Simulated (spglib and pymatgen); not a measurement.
Space group I4/mcm (No. 140); a = b = 5.876 Å, c = 8.418 Å, α = β = γ = 90.00°

```
atom  site  symmetry       x       y       z
----  ----  --------  ------  ------  ------
K       4b      -42m  0.0000  0.5000  0.2500
Mn      4c     4/m..  0.0000  0.0000  0.0000
F       4a       422  0.0000  0.0000  0.2500
F       8h      m.2m  0.2856  0.2144  0.0000
```

Problem. Which reflections appear in the electron diffraction pattern down [110]?

Solution. one of each Friedel pair, out to 0.75 1/Å (kinematic intensities, thin crystal, no double diffraction; above 0.5 % of the strongest):

| hkl | g (1/Å) | d (Å) | I (%) |
|---|---|---|---|
| 002 | 0.238 | 4.209 | 4.7 |
| 1 -1 0 | 0.241 | 4.155 | 4.0 |
| 1 -1 2 | 0.338 | 2.957 | 42 |
| 1 -1 -2 | 0.338 | 2.957 | 42 |
| 004 | 0.475 | 2.104 | 100 |
| 2 -2 0 | 0.481 | 2.077 | 89 |
| 1 -1 4 | 0.533 | 1.877 | 2.1 |
| 1 -1 -4 | 0.533 | 1.877 | 2.1 |
| 2 -2 2 | 0.537 | 1.863 | 1.2 |
| 2 -2 -2 | 0.537 | 1.863 | 1.2 |
| 2 -2 4 | 0.676 | 1.478 | 46 |
| 2 -2 -4 | 0.676 | 1.478 | 46 |
| 006 | 0.713 | 1.403 | 1.6 |
| 1 -1 6 | 0.752 | 1.329 | 7.6 |
| 1 -1 -6 | 0.752 | 1.329 | 7.6 |

Coordinates from mp-555359 of the Materials Project (computed, not measured). (spglib and pymatgen; tolerance 0.01 Å.)
